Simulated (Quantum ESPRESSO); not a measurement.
Effort and miss along a sweep of K_POINTS: Al2O3 (P1, 40 atoms in the cell)

Cell: a = 7.6863 Å, b = 7.6863 Å, c = 7.6863 Å, α = 109.47°, β = 109.47°, γ = 109.47°.

Method: LDA (PZ), GBRV 1.5 ultrasoft (LDA) pseudopotentials (plane waves; Quantum ESPRESSO).

Base settings: ecutwfc = 40 Ry; ecutrho = 200 Ry; occupations = fixed; potentials = {Al: al_lda_v1.uspp.F.UPF, O: o_lda_v1.2.uspp.F.UPF}; K_POINTS = automatic 3 3 3 1 1 1; nbnd = 100; conv_thr = 1e-10 Ry; mixing_beta = 0.4.

Misses are taken against the tightest run, automatic 5 5 5 1 1 1, which need not be fully converged itself. The energy is the free energy per atom.

The count of work is k-points × plane waves × bands × iterations; it is no time, and leaves out set-up, grids and terms that scale otherwise. Core times come from one kind of shared machine and are given to one figure; runs under 30 s give none.

The starting cell comes from a database of computed structures (which also holds hypothetical and non-ambient phases and stackings), without a prior relaxation at this level. Its atoms were displaced at random from the sites of space group no. 206. In the base run, with a pressure of about 3 GPa the cell is away from its equilibrium volume at this level. In the base run, forces exceed 1 eV/Å.

The runs (K_POINTS): automatic 1 1 1 1 1 1 | automatic 2 2 2 1 1 1 | automatic 3 3 3 1 1 1 | automatic 4 4 4 1 1 1 | automatic 5 5 5 1 1 1.

Task: Which is the coarsest setting among those run that, with all tighter ones, holds the energy within 10 meV/atom of the reference, and what does it save?

Result: automatic 2 2 2 1 1 1, off by 0.01 meV/atom; it needs 0.063 of the reference's count of work and about 0.05 of the reference's time.

Task: For at most 0.1 times the reference's count of work, which run misses the energy least?

Result: automatic 2 2 2 1 1 1, with a miss of 0.01 meV/atom at a count of 0.063.

Task: What does the step from automatic 1 1 1 1 1 1 to automatic 2 2 2 1 1 1 buy?

Result: It takes the miss in the energy from 12 to 0.01 meV/atom, for 3.4 times the count of work and roughly 3 times the time.

| K_POINTS | energy less reference (meV/atom) | largest difference in the force on any atom (eV/Å) | count of work / reference | core time / reference (rough) |
|---|---|---|---|---|
| automatic 1 1 1 1 1 1 | 11.70 | 0.114 | 0.019 | 0.02 |
| automatic 2 2 2 1 1 1 | -0.01 | 0.000 | 0.063 | 0.05 |
| automatic 3 3 3 1 1 1 | 0.00 | 0.000 | 0.24 | 0.1 |
| automatic 4 4 4 1 1 1 | 0.00 | 0.000 | 0.50 | 0.5 |
| automatic 5 5 5 1 1 1 | 0.00 | 0.000 | 1.0 | 1 |
